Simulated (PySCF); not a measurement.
A structure optimised at B3LYP-D3(BJ)/def2-SVP, used in a PySCF frequency run:

```
B
O 1 1.3441
O 1 1.3741 2 125.12
C 2 1.4114 1 122.37 3 -179.95
H 4 1.1020 2 109.55 1 -121.13
H 4 1.1021 5 108.22 2 119.42
H 4 1.1032 5 108.68 6 117.84
C 3 1.4583 1 90.23 2 -180.00
H 8 1.1019 3 110.46 1 -119.43
H 8 1.1019 9 109.36 3 121.78
C 8 1.5456 9 115.53 10 132.39
H 11 1.0999 8 115.13 9 -0.51
H 11 1.0999 12 109.22 8 131.31
```

Write its SMILES and formula.

COB1CCO1, C3H7BO2

What are its rotational constants (standard atomic weights)?

9.3745, 2.4079, 1.9891 GHz
